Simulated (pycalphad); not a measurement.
Computed with pycalphad from the COST 507 light-alloy database (1999), at 1 atm. These are 1990s assessments: newer ones move some temperatures and phases. Diffusion is slow at the low end, where real alloys seldom reach equilibrium.

Al-26.95Ti (at.%): equilibrium cooling sequence

```tsv
T (K)	phases above	phases below
1646.1	LIQUID	AL3M_D022 + LIQUID
1644.6	AL3M_D022 + LIQUID	AL3M_D022
1581.9	AL3M_D022	AL11TI5 + AL3M_D022
1269.0	AL11TI5 + AL3M_D022	AL2TI + AL3M_D022
```

Changes were sought between steps of 75 K, so a narrower field can be missed.

Database names, with the compositions (at.%) that they take in these runs: AL3M_D022: Al 73-75 Ti 25-27; AL11TI5: Al 68 Ti 32; AL2TI: Al 67 Ti 33.
